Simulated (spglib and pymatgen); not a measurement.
Li(CoGe)₆ in P6/mmm

Space group P6/mmm (No. 191); a = 5.0048 Å, b = 5.0048 Å, c = 7.5486 Å, α = 90.00°, β = 90.00°, γ = 120.00°

| atom | site | symmetry | x | y | z |
|---|---|---|---|---|---|
| Li | 1a | 6/mmm | 0.0000 | 0.0000 | 0.0000 |
| Co | 6i | 2mm | 0.5000 | 0.5000 | 0.2499 |
| Ge | 2c | -6m2 | 0.3333 | 0.6667 | 0.0000 |
| Ge | 2d | -6m2 | 0.3333 | 0.6667 | 0.5000 |
| Ge | 2e | 6mm | 0.0000 | 0.0000 | 0.3305 |

Task: Generate every atomic position in the conventional cell.

Result: 13 atoms, in fractional coordinates:

| atom | x | y | z |
|---|---|---|---|
| Li | 0.0000 | 0.0000 | 0.0000 |
| Co | 0.0000 | 0.5000 | 0.2500 |
| Co | 0.0000 | 0.5000 | 0.7500 |
| Co | 0.5000 | 0.0000 | 0.2500 |
| Co | 0.5000 | 0.0000 | 0.7500 |
| Co | 0.5000 | 0.5000 | 0.2500 |
| Co | 0.5000 | 0.5000 | 0.7500 |
| Ge | 0.3333 | 0.6667 | 0.0000 |
| Ge | 0.6667 | 0.3333 | 0.0000 |
| Ge | 0.3333 | 0.6667 | 0.5000 |
| Ge | 0.6667 | 0.3333 | 0.5000 |
| Ge | 0.0000 | 0.0000 | 0.3305 |
| Ge | 0.0000 | 0.0000 | 0.6695 |

Coordinates from mp-4107 of the Materials Project (computed, not measured). Worked out with spglib and pymatgen to 0.01 Å.
